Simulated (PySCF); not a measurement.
H3ClOSi, SMILES [SiH2](Cl)O at its PBE0/def2-SVP optimised geometry (Å):

```
6

O      0.9766    -0.6290     0.0000
Si    -0.6751    -0.6290     0.0000
Cl    -1.4255     1.3005     0.0000
H      1.4255    -0.2510    -0.7622
H     -1.2330    -1.2914    -1.2114
H     -1.0887    -1.3005     1.2531
```

Computed with PBE0/def2-TZVP (PySCF 2.14.0). Cells within 0.4 Å of a nucleus heavier than hydrogen are left out (blank, or x).

Map of the Laplacian of the electron density (e/bohr⁵), clipped to [-1.50, 1.50] on the plane z = 0.0 Å:

```
|3333333333333333333333333|
|3333333333333333333333333|
|3333333333333333333333333|
|3333333333333333333333333|
|3333344444333333333333333|
|3333443234433333333333333|
|3333424991443333333333333|
|333440xxx2343333333333333|
|333440xxx3343333333333333|
|3333427991443333333333333|
|3333443123333333333333333|
|3333344333333444444333333|
|3333333347953455654333333|
|333333349xx9442xx55433333|
|333333349xxx73xxx35433333|
|333333349xx9540xx55433333|
|3333333359984454554333333|
|3333333334444445544333333|
|3333333333333334433333333|
|3333333333333333333333333|
|3333333333333333333333333|
|3333333333333333333333333|
|3333333333333333333333333|
|3333333333333333333333333|
|3333333333333333333333333|
```
Scale: ten equal steps from -0.881 (start of '0') to 1.50 (end of '9'), in the order '0123456789'; x runs from -3.50 to 3.50, y from -3.50 (bottom) to 3.50 (top).
